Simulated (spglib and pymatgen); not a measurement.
## Ca3MnZnO6: a form to analyse

An unreduced description of a crystal follows.

```cif
data_Ca6Mn2O12Zn2
_chemical_formula_sum 'Ca6 Mn2 O12 Zn2'
_space_group_name_H-M_alt 'P 1'
_space_group_IT_number 1
_cell_length_a 8.97420
_cell_length_b 11.32244
_cell_length_c 8.97420
_cell_angle_alpha 145.256
_cell_angle_beta 62.401
_cell_angle_gamma 88.332
loop_
_space_group_symop_operation_xyz
  'x, y, z'
loop_
_atom_site_label
_atom_site_type_symbol
_atom_site_fract_x
_atom_site_fract_y
_atom_site_fract_z
_atom_site_occupancy
Ca1 Ca 0.57630 0.87683 0.33564 1
Ca2 Ca 0.21311 0.10320 0.06201 1
Ca3 Ca 0.30267 0.65046 0.24609 1
Ca4 Ca 0.57630 0.60320 0.69883 1
Ca5 Ca 0.66585 0.15046 0.88290 1
Ca6 Ca 0.30267 0.37683 0.60927 1
Mn1 Mn 0.93948 0.12683 0.47246 1
Mn2 Mn 0.93948 0.62683 0.47246 1
O1 O 0.27016 0.71330 0.77429 1
O2 O 0.60880 0.54036 0.17063 1
O3 O 0.81059 0.97108 0.36275 1
O4 O 0.14127 0.47108 0.03207 1
O5 O 0.73769 0.37466 0.63744 1
O6 O 0.81059 0.04036 0.96884 1
O7 O 0.73769 0.78258 0.91285 1
O8 O 0.60880 0.87466 0.76633 1
O9 O 0.06837 0.21330 0.97608 1
O10 O 0.06837 0.28258 0.58217 1
O11 O 0.14127 0.87900 0.30748 1
O12 O 0.27016 0.37900 0.17859 1
Zn1 Zn 0.93948 0.87683 0.97246 1
Zn2 Zn 0.93948 0.37683 0.97246 1
```

### Question
Determine the space group and list the independent atoms.

### Answer
Trigonal, point group -3m, Pearson symbol hR22; the primitive cell holds 22 atoms. Sites, in one of the equivalent choices of origin:

Space group R-3c, hexagonal axes (No. 167); a = b = 9.2979 Å, c = 10.7874 Å, α = β = 90.00°, γ = 120.00°

```csv
atom,site,symmetry,x,y,z
Ca,18e,.2,0.3632,0.3632,0.7500
Mn,6b,-3.,0.0000,0.0000,0.0000
Zn,6a,32,0.0000,0.0000,0.2500
O,36f,1,0.1775,0.0243,0.1072
```

Coordinates from mp-19224 of the Materials Project (computed, not measured). Worked out with spglib and pymatgen to 0.01 Å.
